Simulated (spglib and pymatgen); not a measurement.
**CeInPt in P-62m**

Space group P-62m (No. 189); a = 7.751 Å, b = 7.751 Å, c = 4.015 Å, α = 90.00°, β = 90.00°, γ = 120.00°

```
atom  site  symmetry       x       y       z
----  ----  --------  ------  ------  ------
Ce      3g       m2m  0.5865  0.5865  0.5000
In      3f       m2m  0.2514  0.2514  0.0000
Pt      1b      -62m  0.0000  0.0000  0.5000
Pt      2c      -6..  0.3333  0.6667  0.0000
```

Q: List all atoms of the conventional cell.

A: 9 atoms, in fractional coordinates:

```
atom       x       y       z
----  ------  ------  ------
Ce    0.0000  0.4135  0.5000
Ce    0.4135  0.0000  0.5000
Ce    0.5865  0.5865  0.5000
In    0.0000  0.7486  0.0000
In    0.2514  0.2514  0.0000
In    0.7486  0.0000  0.0000
Pt    0.0000  0.0000  0.5000
Pt    0.3333  0.6667  0.0000
Pt    0.6667  0.3333  0.0000
```

Structure: Materials Project mp-640922, relaxed with DFT. Analysis: spglib and pymatgen, 0.01 Å.
